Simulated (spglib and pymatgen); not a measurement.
Simulated powder pattern, Fe Kα, λ = 1.93735 Å (kinematic, ideal powder, no thermal factors, no anomalous dispersion; the 14 strongest lines at most, above 1 %, up to 2θ = 90°):

```csv
2θ (°),I/Imax (%)
27.41,35
38.64,92
39.65,100
46.81,13
47.16,23
48.87,47
56.56,78
61.89,11
63.26,16
69.24,12
71.27,35
71.94,20
82.85,22
85.42,29
```

Task: Pick the candidate that matches the pattern.
A. Nb3NiSe6, P6₃22 (No. 182), a = b = 6.0648 Å, c = 12.5940 Å, α = β = 90.00°, γ = 120.00°
B. Ni3(PbSe)2, R-3m, hexagonal axes (No. 166), a = b = 5.7127 Å, c = 14.5304 Å, α = β = 90.00°, γ = 120.00°
C. Ni2PdSe2, I4/mmm (No. 139), a = b = 10.5982 Å, c = 5.6500 Å, α = β = γ = 90.00°
D. Nb5PbSe8, C2/m (No. 12), a = 18.5135 Å, b = 3.5064 Å, c = 9.4362 Å, α = γ = 90.00°, β = 103.23°

Result: B, Ni3(PbSe)2, R-3m, hexagonal axes (No. 166), a = b = 5.7127 Å, c = 14.5304 Å, α = β = 90.00°, γ = 120.00°

Other candidates: Nb3NiSe6, DFT-relaxed, Materials Project mp-1188620; Nb5PbSe8, DFT-relaxed, Materials Project mp-1104699; Ni2PdSe2, DFT-relaxed, Materials Project mp-569983.

Coordinates from mp-19747 of the Materials Project (computed, not measured). By spglib and pymatgen, symprec 0.01 Å.
